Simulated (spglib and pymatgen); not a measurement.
**ZrMn$_{2}$: a form to analyse**

A powder of ZrMn2 is cubic.

Simulated powder pattern, Cu Kα, λ = 1.54184 Å (kinematic, ideal powder, no thermal factors, no anomalous dispersion; the 18 strongest lines at most, above 1 %, up to 2θ = 90°):

| 2θ (°) | I/Imax (%) |
|---|---|
| 36.21 | 47 |
| 42.74 | 100 |
| 44.74 | 24 |
| 65.13 | 16 |
| 69.63 | 29 |
| 76.86 | 23 |
| 88.04 | 7.5 |

Task: Index the lines and give the lattice centring and cell parameters.

Result: With 1/d² = (h² + k² + l²)/a², the values of sin²θ stand in the ratios 8 : 11 : 12 : 24 : 27 : 32 : 40. Centring F, a = b = c = 7.016 Å, α = β = γ = 90.00°. Lines: 36.21° (220), 42.74° (311), 44.74° (222), 65.13° (422), 69.63° (511)+(333), 76.86° (440), 88.04° (620). The structure behind the pattern has space group Fd-3m, origin choice 1 (No. 227); the lines alone need not fix it.

The structure is the DFT-relaxed one (GGA, GGA+U or r2SCAN) of Materials Project entry mp-2116. (spglib and pymatgen; tolerance 0.01 Å.)
